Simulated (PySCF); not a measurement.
Input for PySCF: R-M06-2X/def2-TZVPP on C3H6OSi (SMILES C1=CO[SiH2]C1).

```python
from pyscf import gto, dft

mol = gto.M(
    atom='''
    C     1.04607410   -0.66039991   -0.07658082
    C     1.31322886    0.61877373   -0.33513470
    O     0.28856875    1.53937118   -0.30509894
    Si   -1.15175530    0.74674137    0.08096950
    C    -0.40307453   -0.98343894    0.23382505
    H     1.81847865   -1.41647241   -0.08874668
    H     2.27932144    1.04013754   -0.57574485
    H    -1.71428923    1.30931511    1.32824104
    H    -2.12963610    0.92259691   -1.01513683
    H    -0.52213619   -1.41744113    1.22987424
    H    -0.82478048   -1.69918345   -0.47646703
    ''',
    basis='def2-tzvpp',
    charge=0, spin=0, verbose=4, max_memory=1800)
mf = dft.RKS(mol, xc='m062x').density_fit(auxbasis='def2-universal-jkfit')
mf.grids.level = 4
mf.conv_tol = 1e-9
mf.max_cycle = 150
mf.kernel()
mf.dip_moment()
```

Program output:

```
PySCF version 2.14.0

[INPUT] verbose = 4
[INPUT] num. atoms = 11
[INPUT] num. electrons = 46
[INPUT] charge = 0
[INPUT] spin (= nelec alpha-beta = 2S) = 0
[INPUT] symmetry False subgroup None
[INPUT] Mole.unit = angstrom
[INPUT] Symbol           X                Y                Z      unit          X                Y                Z       unit  Magmom
[INPUT]  1 C      1.046074100000  -0.660399910000  -0.076580820000 AA    1.976793555001  -1.247974962587  -0.144716776195 Bohr   0.0
[INPUT]  2 C      1.313228860000   0.618773730000  -0.335134700000 AA    2.481642884275   1.169312882776  -0.633312797838 Bohr   0.0
[INPUT]  3 O      0.288568750000   1.539371180000  -0.305098940000 AA    0.545315905608   2.908989934249  -0.576553437495 Bohr   0.0
[INPUT]  4 Si    -1.151755300000   0.746741370000   0.080969500000 AA   -2.176502079516   1.411136675183   0.153010179443 Bohr   0.0
[INPUT]  5 C     -0.403074530000  -0.983438940000   0.233825050000 AA   -0.761700469488  -1.858430256833   0.441865305563 Bohr   0.0
[INPUT]  6 H      1.818478650000  -1.416472410000  -0.088746680000 AA    3.436426611869  -2.676744917903  -0.167706919664 Bohr   0.0
[INPUT]  7 H      2.279321440000   1.040137540000  -0.575744850000 AA    4.307293271449   1.965575082479  -1.088000084129 Bohr   0.0
[INPUT]  8 H     -1.714289230000   1.309315110000   1.328241040000 AA   -3.239537142992   2.474246968655   2.510011793007 Bohr   0.0
[INPUT]  9 H     -2.129636100000   0.922596910000  -1.015136830000 AA   -4.024428973987   1.743455483270  -1.918330587659 Bohr   0.0
[INPUT] 10 H     -0.522136190000  -1.417441130000   1.229874240000 AA   -0.986694398824  -2.678575533394   2.324125481258 Bohr   0.0
[INPUT] 11 H     -0.824780480000  -1.699183450000  -0.476467030000 AA   -1.558609220087  -3.210991355894  -0.900392194085 Bohr   0.0

nuclear repulsion = 226.100344967321
number of shells = 94
number of NR pGTOs = 343
number of NR cGTOs = 250
basis = def2-tzvpp
ecp = {}


******** <class 'pyscf.df.df_jk.DFRKS'> ********
method = DFRKS
initial guess = minao
damping factor = 0
level_shift factor = 0
DIIS = <class 'pyscf.scf.diis.CDIIS'>
diis_start_cycle = 1
diis_space = 8
diis_damp = 0
SCF conv_tol = 1e-09
SCF conv_tol_grad = None
SCF max_cycles = 150
direct_scf = False
XC library pyscf.dft.libxc version 7.1.2
    S. Lehtola, C. Steigemann, M. J. T. Oliveira, and M. A. L. Marques,  SoftwareX 7, 1–5 (2018)
XC functionals = m062x
    Y. Zhao and D. G. Truhlar,  Theor. Chem. Acc. 120, 215 (2008)
    Y. Zhao and D. G. Truhlar,  Theor. Chem. Acc. 120, 215 (2008)
radial grids:
    Treutler-Ahlrichs [JCP 102, 346 (1995); DOI:10.1063/1.469408] (M4) radial grids

becke partition: Becke, JCP 88, 2547 (1988); DOI:10.1063/1.454033
pruning grids: <function nwchem_prune>
grids dens level: 4
symmetrized grids: False
atomic radii adjust function: <function treutler_atomic_radii_adjust>
small_rho_cutoff = 0
Set gradient conv threshold to 3.16228e-05
Initial guess from minao.
tot grids = 237256
******** <class 'pyscf.df.df.DF'> ********
auxbasis = def2-universal-jkfit
init E= -483.394693757615
  HOMO = -0.265853535023297  LUMO = -0.0171955736444892  gap/eV = 6.76633
cycle= 1 E= -482.575346131579  delta_E= 0.819  |g|= 0.584  |ddm|= 2.51
  HOMO = -0.231708625145657  LUMO = 0.0424620472133131  gap/eV = 7.46056
cycle= 2 E= -482.557557576239  delta_E= 0.0178  |g|= 0.701  |ddm|= 0.753
  HOMO = -0.284079910919687  LUMO = 0.0367017754391741  gap/eV = 8.72891
cycle= 3 E= -482.641154262984  delta_E= -0.0836  |g|= 0.0759  |ddm|= 0.436
  HOMO = -0.289338564924392  LUMO = 0.0393247242520818  gap/eV = 8.94338
cycle= 4 E= -482.641866121922  delta_E= -0.000712  |g|= 0.0441  |ddm|= 0.0726
  HOMO = -0.286522933898844  LUMO = 0.0392116783928514  gap/eV = 8.86369
cycle= 5 E= -482.642320482106  delta_E= -0.000454  |g|= 0.0104  |ddm|= 0.0343
  HOMO = -0.286086666104673  LUMO = 0.0390080851883583  gap/eV = 8.84628
cycle= 6 E= -482.642344768429  delta_E= -2.43e-05  |g|= 0.00248  |ddm|= 0.00798
  HOMO = -0.286409134754166  LUMO = 0.0390735171631245  gap/eV = 8.85683
cycle= 7 E= -482.642346206375  delta_E= -1.44e-06  |g|= 0.000608  |ddm|= 0.002
  HOMO = -0.286313354065939  LUMO = 0.039089310715398  gap/eV = 8.85466
cycle= 8 E= -482.642346302271  delta_E= -9.59e-08  |g|= 0.000135  |ddm|= 0.000611
  HOMO = -0.286321423695263  LUMO = 0.039075133492849  gap/eV = 8.85449
cycle= 9 E= -482.64234630734  delta_E= -5.07e-09  |g|= 3.8e-05  |ddm|= 0.00018
  HOMO = -0.286323046004014  LUMO = 0.0390786482717301  gap/eV = 8.85463
cycle= 10 E= -482.642346307779  delta_E= -4.39e-10  |g|= 1.21e-05  |ddm|= 4.38e-05
  HOMO = -0.2863211055802  LUMO = 0.0390778895831797  gap/eV = 8.85456
Extra cycle  E= -482.642346307791  delta_E= -1.16e-11  |g|= 1.16e-05  |ddm|= 1.66e-05
converged SCF energy = -482.642346307791
Dipole moment(X, Y, Z, Debye): -0.28569, -1.29556,  0.26459
```

Self-consistency was reached.

Cost: about 100 core-seconds (a rough figure).
